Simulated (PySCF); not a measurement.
Gas-phase reaction: CH₃GeH₃ + 2 C₃H₅ (allyl) → Ge(CH₃)₄ + C₃H₄ (cyclic)

Energies from PySCF, thermal terms from the rigid-rotor harmonic-oscillator model, ideal gas at 1 bar. † marks an energy on the PBE0/def2-TZVP geometry and frequencies; other levels use their own. CCSD(T) freezes the core. 6-31G* has spherical d functions here. Open shells (unrestricted): C₃H₅ (allyl) (multiplicity 2); the rest are closed-shell singlets. B3LYP is the form with VWN-RPA correlation. Ge: all electrons, no relativistic terms. CCSD(T) isn't extrapolated to the basis-set limit. Warning, spin contamination: C₃H₅ (allyl) (CCSD(T)/def2-SVP†).

PBE0/def2-SVP† gives ΔH°(298 K) = -181 kJ.

Task: What do r2SCAN/def2-TZVP†, CCSD(T)/def2-SVP†, B3LYP/6-31G* give?

Result: r2SCAN/def2-TZVP†: -154 kJ; CCSD(T)/def2-SVP†: -174 kJ; B3LYP/6-31G*: -144 kJ. For scale, ΔH°(298 K) is -181 kJ at this level, -206 kJ at ωB97M-V/def2-TZVP†, and runs from -294 to 1 kJ over the 18 levels computed.
